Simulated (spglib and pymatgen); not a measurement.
```cif
data_B6Ba3K3O18Y3
_chemical_formula_sum 'K3 Ba3 Y3 B6 O18'
_space_group_name_H-M_alt 'R3m :H'
_space_group_IT_number 160
_space_group_name_Hall 'R 3 -2"'
_cell_length_a 5.47398
_cell_length_b 5.47398
_cell_length_c 18.17091
_cell_angle_alpha 90.000
_cell_angle_beta 90.000
_cell_angle_gamma 120.000
loop_
_atom_site_label
_atom_site_type_symbol
_atom_site_symmetry_multiplicity
_atom_site_Wyckoff_symbol
_atom_site_fract_x
_atom_site_fract_y
_atom_site_fract_z
_atom_site_occupancy
K1 K 3 a 0.00000 0.00000 0.78025 1
Ba1 Ba 3 a 0.00000 0.00000 0.20768 1
Y1 Y 3 a 0.00000 0.00000 0.00203 1
B1 B 3 a 0.00000 0.00000 0.41325 1
B2 B 3 a 0.00000 0.00000 0.58980 1
O1 O 9 b 0.18630 0.37259 0.07961 1
O2 O 9 b 0.04017 0.52008 0.25591 1
```

**Question.** Decompose the zone-centre vibrations into irreducible representations and say which are IR or Raman active.

**Answer.** Point group 3m, 11 atoms in the primitive cell, 33 modes. Γ = 9A1 + 2A2 + 11E. Acoustic: A1 + E. IR active: 8A1 + 10E. Raman active: 8A1 + 10E. Silent: 2A2. (Labels as in phonopy's character tables, standard setting.)

The structure is the DFT-relaxed one (GGA, GGA+U or r2SCAN) of Materials Project entry mp-1223458. By spglib and pymatgen, symprec 0.01 Å.
